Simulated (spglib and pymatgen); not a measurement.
Space group Pm-3m (No. 221); a = 4.1562 Å, b = 4.1562 Å, c = 4.1562 Å, α = 90.00°, β = 90.00°, γ = 90.00°

```csv
atom,site,symmetry,x,y,z
Ti,3c,4/mm.m,0.0000,0.5000,0.5000
In,1a,m-3m,0.0000,0.0000,0.0000
```

What layers does a cut along (211) meet, and what is the surface unit cell?

Surface mesh 5.878 Å × 7.199 Å, angle 90.0°, area 42.31 Å². The stacking repeats (up to a lateral shift) every 1.697 Å. Layers (atoms within 0.1 Å grouped), per mesh:

| layer | height (Å) | atoms | gap to next (Å) |
|---|---|---|---|
| 1 | 0.00 | Ti In | 0.85 |
| 2 | 0.85 | Ti2 | 0.85 |

Structure: Materials Project mp-1187665, relaxed with DFT. Analysis: spglib and pymatgen, 0.01 Å.
